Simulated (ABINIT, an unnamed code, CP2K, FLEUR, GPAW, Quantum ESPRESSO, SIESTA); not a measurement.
## SbPd (P1, 4 atoms in the cell) computed with different codes at matched settings

Self-consistent single point.

```
SbPd
1.0
    4.11157     0.00000     0.00000
   -2.05579     3.56072     0.00000
    0.00000     0.00000     5.64108
Sb Pd
2 2
Direct
  0.33646   0.67263   0.25146
  0.67209   0.33100   0.75109
  0.00412   0.00892   0.00610
  0.98732   0.98745   0.49135
```

All programs got the same cell, k-point mesh and kind of occupations (in the unnamed code's words: kpoints.mp_grid.grid = 5 5 3; scf.occupations.method = gaussian; scf.occupations.width = 0.0073 Ry); potentials, basis and cutoffs are each program's usual ones.

| code | model | pressure (GPa) | largest force (eV/Å) | cutoff |
|---|---|---|---|---|
| Quantum ESPRESSO | LDA (PZ), PSlibrary PAW (LDA) pseudopotentials | -6.22 | 0.665 | 40 Ry |
| FLEUR | LDA (Perdew-Zunger), all-electron FLAPW (FLEUR), scalar-relativistic valence | – | 0.658 | Kmax 4.2 1/bohr |
| SIESTA | LDA PW92, numerical atomic orbitals DZP, PseudoDojo LDA standard norm-conserving potentials (rewritten from UPF to PSML) | -3.28 | 0.781 | grid 400 Ry |
| CP2K | LDA (Pade form), GPW, DZVP-MOLOPT-SR-GTH basis, GTH-PADE potentials (GTH_POTENTIALS) | -6.86 | 0.607 | grid 500 Ry |
| ABINIT | LDA (PW92), PAW (JTH v2.0 LDA PAW) | -5.82 | 0.634 | 653 eV |
| unnamed code | LDA (PW92), PAW files made with PBE | -5.66 | 0.645 | 30.9 Ry |
| GPAW | LDA (Perdew-Wang 92), GPAW PAW datasets LDA (gpaw-data 1.0.1) | -5.90 | 0.634 | 600 eV |

Size of the force on each atom (eV/Å): Sizes of forces hide their directions.

```tsv
code	Sb1	Sb2	Pd3	Pd4
Quantum ESPRESSO	0.202	0.187	0.535	0.665
FLEUR	0.203	0.187	0.525	0.658
SIESTA	0.251	0.236	0.607	0.781
CP2K	0.191	0.166	0.487	0.607
ABINIT	0.193	0.179	0.506	0.634
unnamed code	0.197	0.183	0.516	0.645
GPAW	0.193	0.178	0.511	0.634
```

A dash marks a value that a program does not give, or that is left out as unsure.

The spread over the programs that give each value: pressure within 3.58 GPa; largest force within 0.174 eV/Å.

The starting cell comes from a database of computed structures (which also holds hypothetical and non-ambient phases and stackings), without a prior relaxation at this level. Its atoms were displaced at random from the sites of space group no. 194. On the unnamed code's run: Spin-orbit coupling is off. Spin polarisation is off. In the base run, with a pressure of about -6 GPa the cell is away from its equilibrium volume at this level. Without a gap this mesh is coarse (it stands for a supercell whose shortest vector is 17 Å).

Task: Why do the programs differ, and what cannot be compared?

Result: Differences of this kind can come from the potentials, where these differ, and from what each basis and cutoff leave unconverged. The valence holds different numbers of electrons (Quantum ESPRESSO 30, FLEUR 62, SIESTA 66, CP2K 46, ABINIT 66, the unnamed code 66, GPAW 62). The zero of total energies and Fermi levels follows the potentials and each program's conventions, so they are not compared here. SIESTA and CP2K use small atom-centred bases, whose incompleteness enters pressures, forces and empty levels differently from a plane-wave cutoff. FLEUR treats all electrons, but the usual bases taken here (sphere radii, linearisation, local orbitals, empty states) were not tested for convergence, so the values are no reference for the others. The unnamed code's pressure is given at a fixed set of plane waves, as the other plane-wave codes print theirs. The unnamed code's smearing width was typed in Ry to four decimals, so it matches the others to a few per cent. The same LDA comes in different parametrisations, which differ slightly. In the pressure, SIESTA (by 2.58) and CP2K (by 1.00) lie more than 1 GPa from the median of the plane-wave programs. In the force vectors, SIESTA (by 0.145) lies more than 0.08 eV/Å from the median of the plane-wave programs.

The shared mesh is coarse (it stands for a supercell whose shortest vector is 17 Å), so the values are not converged in it.

Left out of this page: Elk (not drawn, or without a comparable value).

Keys are those of the unnamed code.
